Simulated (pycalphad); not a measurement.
CALPHAD calculation (pycalphad, COST 507 light-alloy database (1999)), 1 atm. These are 1990s assessments: newer ones move some temperatures and phases. Diffusion is slow at the low end, where real alloys seldom reach equilibrium.

### Question
How does the equilibrium phase assembly of Zn-12.58Cu (wt.%) change on cooling from 850 K to 300 K?

### Answer
```
T (K)     phases above     phases below
-----  ---------------  ---------------
702.8  HCP_A3 + LIQUID           HCP_A3
644.0           HCP_A3  HCP_A3 + HCP_ZN
```
Changes were sought between steps of 25 K, so a narrower field can be missed. At the top of the range, 850 K, the alloy is not yet fully liquid: it holds LIQUID + HCP_A3.

HCP_A3 is hcp; HCP_ZN is hcp (Zn). In Cu-Zn the hcp model also describes the ε phase near CuZn₄.
